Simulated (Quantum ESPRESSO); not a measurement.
Rb2AlInBr6, space group Fm-3m (No. 225):

```
CELL_PARAMETERS angstrom
      0.00000     5.66742     5.66742
      5.66742     0.00000     5.66742
      5.66742     5.66742     0.00000
ATOMIC_POSITIONS crystal
  Rb 0.75000 0.75000 0.75000
  Rb 0.25000 0.25000 0.25000
  Al 0.00000 0.00000 0.00000
  In 0.50000 0.50000 0.50000
  Br 0.77595 0.22405 0.22405
  Br 0.22405 0.77595 0.77595
  Br 0.22405 0.77595 0.22405
  Br 0.77595 0.22405 0.77595
  Br 0.22405 0.22405 0.77595
  Br 0.77595 0.77595 0.22405
```
The cell comes from the Materials Project (a computed structure). It is Rb2AlInBr6 in Fm-3m; whether this form has been observed was not checked. Stability against distortions was not tested.

```json
[
 {"site": "Rb", "Wyckoff letter": "c", "site symmetry": "-43m"},
 {"site": "Al", "Wyckoff letter": "a", "site symmetry": "m-3m"},
 {"site": "In", "Wyckoff letter": "b", "site symmetry": "m-3m"},
 {"site": "Br", "Wyckoff letter": "e", "site symmetry": "4mm"}
]
```

Cores are frozen. Against all-electron runs on small test molecules, this scheme's |Vzz| missed by −5 % on Br.

Where does symmetry force the field gradient to vanish or to be axial, and what does PBE PAW (JTH datasets; density from pw.x of a modified build of Quantum ESPRESSO, gradients reconstructed from it by a script) give?


| site | by symmetry | Vzz (a.u.) | η_Q |
|---|---|---|---|
| Rb | vanishes (cubic site) | 0 | – |
| Al | vanishes (cubic site) | 0 | – |
| In | vanishes (cubic site) | 0 | – |
| Br | axial, η = 0 (an axis of order 3 or more) | 2.794 | 0.00 |
